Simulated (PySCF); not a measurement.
Gas-phase reaction: 3 SiHF₂ → 2 SiHF₃ + Si + H

Method: PySCF energies plus ideal-gas RRHO corrections (1 bar). † marks an energy on the PBE0/def2-TZVP geometry and frequencies. MP2 and CCSD(T) freeze the core. Open shells (unrestricted): SiHF₂ (multiplicity 2), Si (multiplicity 3), H (multiplicity 2); the rest are closed-shell singlets. Spin-orbit splitting is ignored; it lowers the true energy and changes the entropy of Si. B3LYP is the form with VWN-RPA correlation. SiHF₂: computed as isolated molecules; such fragments, hydroxides, amides, oligomers or adducts are transient or little studied in the gas. MP2 isn't extrapolated to the basis-set limit. CCSD(T) isn't extrapolated to the basis-set limit.

```tsv
level	ΔH°(298 K), kJ
B3LYP/def2-TZVP†	73
BLYP/def2-TZVP†	87
CCSD(T)/def2-TZVPP†	…
HF/def2-TZVP†	3
MP2/def2-SVP†	1
PBE/def2-TZVP†	90
PBE0/def2-QZVP†	73
LDA/def2-TZVP†	…
ωB97M-V/def2-TZVP†	…
ωB97X-V/def2-TZVP†	…
```

### Question
What belongs in the gaps?

### Answer

- CCSD(T)/def2-TZVPP†, ΔH°(298 K), kJ: 19
- LDA/def2-TZVP†, ΔH°(298 K), kJ: 103
- ωB97M-V/def2-TZVP†, ΔH°(298 K), kJ: 35
- ωB97X-V/def2-TZVP†, ΔH°(298 K), kJ: 56
